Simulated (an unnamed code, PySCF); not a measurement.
Three-fold rotor about C1–Si2 in CH6Si2 (SMILES C[Si][SiH3]); single points on GFN2-xTB geometries with the dihedral held.
Staggered geometry (60°) (charge 0, multiplicity 1):
```xyz
9

C      1.753    -0.013     0.062
Si     0.190     0.640    -0.863
Si    -1.059    -1.213    -1.382
H      2.327    -0.694    -0.565
H      2.420     0.794     0.358
H      1.478    -0.555     0.966
H     -0.824    -2.650    -1.145
H     -1.286    -1.140    -2.838
H     -2.381    -0.977    -0.767
```

Frozen-core correlation. CBS(a, b) extrapolates the correlation energy as X⁻³ and adds the Hartree–Fock energy of set b. MP2 and its Hartree–Fock in cc-pV(Q+d)Z are density fitted. Rows in 6-31G* carry no dispersion term and start afresh at each structure (6-31G* with six Cartesian d functions).

Programs: unnamed code (Gaussian orbitals); PySCF for 6-31G* rows. Values without a source in brackets are computed.

Energies above the staggered point (kcal/mol):

| dihedral (°) | PBE/def2-TZVPP | B3LYP/6-31G* | MP2/CBS(cc-pV(T+d)Z, cc-pV(Q+d)Z) + ΔCCSD(T)/cc-pV(T+d)Z |
|---|---|---|---|
| 0 | 1.024 | 1.042 | 1.138 |
| 20 | 0.726 | 0.738 | 0.810 |
| 40 | 0.208 | 0.214 | 0.235 |
| 60 | 0.000 | 0.000 | 0.000 |
| 80 | 0.233 | 0.236 | 0.260 |
| 100 | 0.713 | 0.725 | 0.798 |
| 120 | 1.019 | 1.036 | 1.132 |

Moments of inertia of the two ends about the bond: 3.103 and 162.636 u Å².

**Question.** Fit V = V₃/2 (1 − cos 3φ) + V₆/2 (1 − cos 6φ), φ counted from the staggered point, and estimate the harmonic torsional frequency.

**Answer.** 
V₃ is the energy at φ = 60°; at φ = 20° (mean of both sides) V = 0.25 V₃ + 0.75 V₆. The reduced moment I₁I₂/(I₁ + I₂) = 3.045 u Å² gives F = 16.8576/I = 5.536 cm⁻¹ (a rough rule where the frame isn't a symmetric top). Near the minimum V = kφ²/2 with k = (9V₃ + 36V₆)/2, and ω = √(2Fk), with 1 kcal/mol = 349.755 cm⁻¹.
- PBE/def2-TZVPP: V₃ = 1.02, V₆ = -0.047 kcal/mol, k = 1313 cm⁻¹/rad², ω = 121 cm⁻¹
- B3LYP/6-31G*: V₃ = 1.04, V₆ = -0.047 kcal/mol, k = 1341 cm⁻¹/rad², ω = 122 cm⁻¹
- MP2/CBS(cc-pV(T+d)Z, cc-pV(Q+d)Z) + ΔCCSD(T)/cc-pV(T+d)Z: V₃ = 1.14, V₆ = -0.049 kcal/mol, k = 1481 cm⁻¹/rad², ω = 128 cm⁻¹

The unnamed code is a program for electronic structure.
